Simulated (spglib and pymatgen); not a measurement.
# Zr(TiH2)2: a form to analyse

Space group Fd-3m, origin choice 1 (No. 227); a = b = c = 8.1312 Å, α = β = γ = 90.00°

```
atom  site  symmetry       x       y       z
----  ----  --------  ------  ------  ------
Zr      8b      -43m  0.5000  0.5000  0.5000
Ti     16c      .-3m  0.1250  0.1250  0.1250
H      32e       .3m  0.3557  0.3557  0.3557
```

List the spots of the zero-order Laue zone for the beam along [112].

one of each Friedel pair, out to 0.70 1/Å (kinematic intensities, thin crystal, no double diffraction; above 0.5 % of the strongest):

| hkl | g (1/Å) | d (Å) | I (%) |
|---|---|---|---|
| 2 -2 0 | 0.348 | 2.875 | 65 |
| 3 -1 -1 | 0.408 | 2.452 | 90 |
| 1 -3 1 | 0.408 | 2.452 | 90 |
| 2 2 -2 | 0.426 | 2.347 | 58 |
| 3 3 -3 | 0.639 | 1.565 | 31 |
| 4 -4 0 | 0.696 | 1.437 | 100 |

The structure is the DFT-relaxed one (GGA, GGA+U or r2SCAN) of Materials Project entry mp-690799. Worked out with spglib and pymatgen to 0.01 Å.
